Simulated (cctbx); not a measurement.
**From intensities to atoms**

Cell a = 3.7780 Å, b = 3.7780 Å, c = 3.7780 Å, α = 90.00°, β = 90.00°, γ = 90.00°; space group Pm-3m (no. 221); content Yb1 Mg1.

Simulated single-crystal data (cctbx): Mo Kα, λ = 0.71073 Å, to d = 0.8 Å, 95 % of the full sphere, strongest reflection 5000 counts, noise from counting, a 6 % proportional error and a noise floor of 15 counts (s.d.); no absorption.

Charge flipping in P1 on normalised amplitudes to 0.8 Å, δ = 1.2 σ, 30 % of the reflections treated as weak, 200 cycles:

```text
cycle      R  skewness
    0  0.413     0.16
   16  0.365     1.56
   32  0.265     4.76
   48  0.281     3.57
   64  0.283     3.83
   80  0.337     2.82
   96  0.261     4.48
  112  0.307     3.37
  128  0.267     4.18
  144  0.225     5.68
  160  0.309     4.49
  176  0.310     4.00
  192  0.265     3.39
origin shift          correlation  skewness
 0.135  0.136  0.569      0.853      0.45
 0.301  0.103  0.455      0.909      3.97
 0.032  0.231 -0.018      0.880     -0.28
 0.171  0.010  0.358      0.874      1.77
taken: symmetry correlation 0.909, skewness 3.97
peak      x       y       z  mult  height/sigma
Q1    0.5000  0.5000  0.5000    1     13.2
Q2    0.0000  0.0000  0.0000    1      2.3
Q3    0.3227  0.3227  0.3227    8      1.4
Q4    0.1221  0.5000  0.5000    6      1.2
Q5    0.0000  0.2948  0.2948   12      1.1
Q6    0.0000  0.0000  0.3662    6      0.9
```

The origin is taken among those within 0.04 of the best correlation, by the skewness of the map.

Run time: 0.95 s on 1 thread of Arm Neoverse V2 (shared host), peak memory 0.07 GiB.

Q: Assign the peaks.

Heights go roughly as Z and multiplicities must add up to the content. First model: Q1 = Yb1 (1 in the cell, height 13.2) and Q2 = Mg1 (1 in the cell, height 2.3). Against the true structure, Q1 is Yb and Q2 is Mg; the other peaks are not atoms.

Least squares on F², isotropic:

```text
Rint 0.052, 23 unique reflections to 0.81 A
cycle     R1     wR2    GooF  max shift (A)
   1  0.0562  0.1205   7.619   0.00000
   2  0.0079  0.0157   0.996   0.00000
final R1 0.0079 wR2 0.0157 GooF 0.996  parameters 2  data/parameter 11.5
atom        x        y        z      Ueq    occ   su(xyz)  su(Uiso or U11)
Yb1    0.50000  0.50000  0.50000   0.0130  1.000  0.00000  0.0002
Mg1    0.00000  0.00000  0.00000   0.0201  1.000  0.00000  0.0009
difference map: max 0.25 min -0.57 rms 0.11
Q1    0.0000  0.3530  0.5000   12    0.25  1.97 A from Yb1
Q2    0.3015  0.3015  0.5000   12    0.13  1.06 A from Yb1
Q3    0.0000  0.0000  0.0000    1    0.11  0.00 A from Mg1
Q4    0.1332  0.1332  0.2936   24    0.09  1.32 A from Mg1
Q5    0.0000  0.1394  0.5000   12    0.07  1.96 A from Mg1
```

Anisotropic refinement:

```text
Rint 0.052, 23 unique reflections to 0.81 A
cycle     R1     wR2    GooF  max shift (A)
   1  0.0079  0.0157   0.996   0.00000
final R1 0.0079 wR2 0.0157 GooF 0.996  parameters 2  data/parameter 11.5
atom        x        y        z      Ueq    occ   su(xyz)  su(Uiso or U11)
Yb1    0.50000  0.50000  0.50000   0.0130  1.000  0.00000  0.0002
Mg1    0.00000  0.00000  0.00000   0.0201  1.000  0.00000  0.0009
difference map: max 0.25 min -0.57 rms 0.11
Q1    0.0000  0.3530  0.5000   12    0.25  1.97 A from Yb1
Q2    0.3015  0.3015  0.5000   12    0.13  1.06 A from Yb1
Q3    0.0000  0.0000  0.0000    1    0.11  0.00 A from Mg1
Q4    0.1332  0.1332  0.2936   24    0.09  1.32 A from Mg1
Q5    0.0000  0.1394  0.5000   12    0.07  1.96 A from Mg1
```

**Reading.** The refinement ends at R1 = 0.0079, wR2 = 0.0157, GooF = 1.00, with difference density between -0.57 and 0.25 e/Å³. Every site matches the true model in element, within 0.001 Å r.m.s., up to an allowed shift of origin.

True model:

| atom | mult. | x | y | z | Ueq (Å²) |
| --- | --- | --- | --- | --- | --- |
| Yb1 | 1 | 1/2 | 1/2 | 1/2 | 0.0132 |
| Mg1 | 1 | 0 | 0 | 0 | 0.0211 |

The model is made up (kin elements in a known structure type, no relaxation), so it says nothing on whether the phase exists.

[Middle refinement cycles are left out of these outputs.]

[Logs are printed without paths, hosts, clocks, repeated set-up lines and the standing remarks that a program may print on its own settings, such as how far it seeks lower states.]
